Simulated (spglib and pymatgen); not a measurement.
Ba(SmSe₂)₂: one structure

Input:

```
CELL_PARAMETERS angstrom
     12.91159     0.00000     0.00000
      0.00000     4.28780     0.00000
      0.00000     0.00000    15.40970
ATOMIC_POSITIONS crystal
  Ba 0.25758 0.25000 0.83725
  Ba 0.74242 0.75000 0.16275
  Ba 0.24242 0.75000 0.33725
  Ba 0.75758 0.25000 0.66275
  Sm 0.93110 0.25000 0.89171
  Sm 0.06890 0.75000 0.10829
  Sm 0.56890 0.75000 0.39171
  Sm 0.43110 0.25000 0.60829
  Sm 0.92123 0.25000 0.39880
  Sm 0.07877 0.75000 0.60120
  Sm 0.57877 0.75000 0.89880
  Sm 0.42123 0.25000 0.10120
  Se 0.70774 0.25000 0.33102
  Se 0.29226 0.75000 0.66898
  Se 0.79226 0.75000 0.83102
  Se 0.20774 0.25000 0.16898
  Se 0.62871 0.25000 0.02429
  Se 0.37129 0.75000 0.97571
  Se 0.87129 0.75000 0.52429
  Se 0.12871 0.25000 0.47571
  Se 0.02256 0.25000 0.71726
  Se 0.97744 0.75000 0.28274
  Se 0.47744 0.75000 0.21726
  Se 0.52256 0.25000 0.78274
  Se 0.91688 0.25000 0.07882
  Se 0.08312 0.75000 0.92118
  Se 0.58312 0.75000 0.57882
  Se 0.41688 0.25000 0.42118
```

Question: Determine the space group and list the independent atoms.

Answer: Orthorhombic, point group mmm, Pearson symbol oP28; the primitive cell holds 28 atoms. Sites, in one of the equivalent choices of origin:

Space group Pnma (No. 62); a = 12.912 Å, b = 4.288 Å, c = 15.410 Å, α = β = γ = 90.00°

```tsv
atom	site	symmetry	x	y	z
Ba	4c	.m.	0.2424	0.7500	0.3373
Sm	4c	.m.	0.0689	0.7500	0.1083
Sm	4c	.m.	0.4212	0.2500	0.1012
Se	4c	.m.	0.2077	0.2500	0.1690
Se	4c	.m.	0.1287	0.2500	0.4757
Se	4c	.m.	0.0226	0.2500	0.7173
Se	4c	.m.	0.4169	0.2500	0.4212
```

Structure: Materials Project mp-1193757, relaxed with DFT. Worked out with spglib and pymatgen to 0.01 Å.
